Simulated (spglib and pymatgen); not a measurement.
**AlCu4 in P2₁3**

Space group P2₁3 (No. 198); a = b = c = 6.2436 Å, α = β = γ = 90.00°

```csv
atom,site,symmetry,x,y,z
Al,4a,.3.,0.0591,0.0591,0.0591
Cu,4a,.3.,0.6909,0.6909,0.6909
Cu,12b,1,0.1251,0.2000,0.4512
```

The cell is strained by -2 % along [001]; perpendicular directions and fractional coordinates are kept.

Question: What space group results, and how do the sites split?

Answer: Orthorhombic, point group 222 (order 4, from 12), Pearson symbol oP20. Sites in one of the equivalent settings:

Space group P2₁2₁2₁ (No. 19); a = 6.1187 Å, b = c = 6.2436 Å, α = β = γ = 90.00°

| atom | site | symmetry | x | y | z |
|---|---|---|---|---|---|
| Al | 4a | 1 | 0.0591 | 0.0591 | 0.0591 |
| Cu | 4a | 1 | 0.6909 | 0.6909 | 0.6909 |
| Cu | 4a | 1 | 0.2000 | 0.4512 | 0.1251 |
| Cu | 4a | 1 | 0.1251 | 0.2000 | 0.4512 |
| Cu | 4a | 1 | 0.4512 | 0.1251 | 0.2000 |

Coordinates from mp-1182885 of the Materials Project (computed, not measured). Analysis: spglib and pymatgen, 0.01 Å.
